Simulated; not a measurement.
Habitual settings against a tight run: Ti2C (P1, 3 atoms in the cell)

Self-consistent single point.

```xyz
3
Lattice="1.5407 0.8895 4.8138 -1.5407 0.8895 4.8138 0.0000 -1.7790 4.8138" Properties=species:S:1:pos:R:3 pbc="T T T"
Ti    -0.0149    -0.0376     3.5728
Ti    -0.0295    -0.0115    10.9067
C      0.0443     0.0491     7.1824
```

Computed with PBEsol, PAW files made with PBE (plane waves).

Base settings: basis.ecutwfc = 420 eV; kpoints.mp_grid.grid = 11 11 11; kpoints.mp_grid.shift = 0.5 0.5 0.5; hamiltonian.xc = pbesol; hamiltonian.pseudopotentials = {kind: paw} (the program's default PAW files); scf.occupations.method = gaussian; scf.occupations.width = 0.1 eV.

Tight run (finer mesh or higher cutoff; not a proven limit): basis.ecutwfc: 420 eV → 590 eV; kpoints.mp_grid.grid: 11 11 11 → 15 15 15; scf.convergence.dr2_threshold: default (1e-07 eV) → 1e-09 eV. It gave Fermi level (on the code's own zero) 13.11 eV; pressure -4.51 GPa; largest force (vector length) 1.632 eV/Å.

Quick runs, as changes from the base:
- A: the base itself
- B: basis.ecutwfc: 420 eV → 295 eV; kpoints.mp_grid.grid: 11 11 11 → 4 4 4
- C: basis.ecutwfc: 420 eV → 210 eV; kpoints.mp_grid.grid: 11 11 11 → 4 4 4; hamiltonian.xc: pbesol → lda; scf.occupations.width: 0.1 eV → 0.2 eV; scf.convergence.dr2_threshold: default (1e-07 eV) → 0.0001 eV [LDA (PW92)]
- D: basis.ecutwfc: 420 eV → 335 eV; kpoints.mp_grid.grid: 11 11 11 → 2 2 2; hamiltonian.xc: pbesol → lda [LDA (PW92)]
- E: basis.ecutwfc: 420 eV → 250 eV; kpoints.mp_grid.grid: 11 11 11 → 1 1 1; scf.occupations.method: gaussian → cold; scf.occupations.width: 0.1 eV → 0.136 eV; scf.convergence.dr2_threshold: default (1e-07 eV) → 0.001 eV
- F: basis.ecutwfc: 420 eV → 210 eV; kpoints.mp_grid.grid: 11 11 11 → 8 8 8; scf.occupations.width: 0.1 eV → 0.2 eV

Energies are extrapolated to zero smearing width, which holds to low order in the width alone.

Dashes: energy of C, D, another energy zero.

† marks runs with another functional, U, potentials or spin treatment: their distance from the tight run is not a convergence error alone.

The count of work is k-points × plane waves × bands × iterations; it is no time. 

Pressures in the table are the program's without its Pulay estimate, at a fixed set of plane waves; the tight run's value above holds the estimate.

The starting cell comes from a database of computed structures (which also holds hypothetical and non-ambient phases and stackings), without a prior relaxation at this level. Its atoms were displaced at random from the sites of space group no. 166. Spin polarisation is off. In the base run, with a pressure of about -4 GPa the cell is away from its equilibrium volume at this level. In the base run, forces exceed 1 eV/Å.

| run | energy less tight (meV/atom) | pressure less tight (GPa) | largest miss in a force vector (eV/Å) | count of work / tight |
|---|---|---|---|---|
| A | 2.1 | -0.08 | 0.017 | 0.20 |
| B | 82.6 | -8.64 | 0.204 | 0.0058 |
| C† | – | -104.36 | 0.129 | 0.0025 |
| D† | – | -7.92 | 0.165 | 0.00083 |
| E | 1290.9 | -31.97 | 4.505 | 9.8e-5 |
| F | 1693.4 | -99.50 | 0.123 | 0.026 |

Among the runs at the tight run's level, the energy misses run from 2.1 to 1693.4 meV/atom.

Keys are those of the program.
